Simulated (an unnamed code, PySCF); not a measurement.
C2H9NOSi2, SMILES O1[Si@@H]([SiH2]CC1)N. Atoms are numbered in the order given.

```xyz
15

N      2.2606    -0.3915     0.9119
Si     1.0981     0.0343    -0.2780
O      0.0753    -1.2290    -0.7461
C     -1.3127    -1.0253    -0.8739
C     -1.8781    -0.1337     0.2410
Si    -0.6987     1.3480     0.4536
H      1.9742    -0.6643     1.8449
H      3.1181    -0.8589     0.6398
H      1.8857     0.4921    -1.4593
H     -1.7981    -2.0155    -0.8604
H     -1.5444    -0.5744    -1.8590
H     -1.8787    -0.6905     1.1941
H     -2.9199     0.1519     0.0272
H     -0.6615     1.8541     1.8597
H     -1.0485     2.4789    -0.4627
```
Charge 0, spin multiplicity 1.

The structure is a stationary point at PBE0-D3(BJ)/def2-SVP. The structure was generated by enumeration; whether it is a known compound was not checked. One conformer was computed; it need not be the lowest.

Vertical ionisation energy (IE) and electron affinity (EA) in eV. Rows of orbital energies are one-electron estimates. Where ΔSCF, EOM or ADC give a negative EA the extra electron is unbound and the value depends on the basis.

| level | IE | EA |
|---|---|---|
| −ε(HOMO), −ε(LUMO), M06-2X/def2-TZVP (PySCF) | 8.32 | -0.79 |
| −ε(HOMO), −ε(LUMO), PBE/def2-TZVP (PySCF) | 5.91 | 0.76 |
| ΔSCF, CAM-B3LYP/def2-SVPD (unnamed code), final states of multiplicity 2 and 2 | 9.25 | -1.56 |
| ΔSCF, PBE/def2-SVPD (unnamed code), final states of multiplicity 2 and 2 | 8.64 | -1.18 |

**Question.** What vertical singlet–triplet gap does ΔSCF give with CAM-B3LYP/def2-SVPD (unnamed code) and with PBE/def2-SVPD (unnamed code)? (An estimate is asked for; the answer gives what the named calculation found.)

**Answer.** 5.70 and 4.97 eV (triplet above singlet where positive).
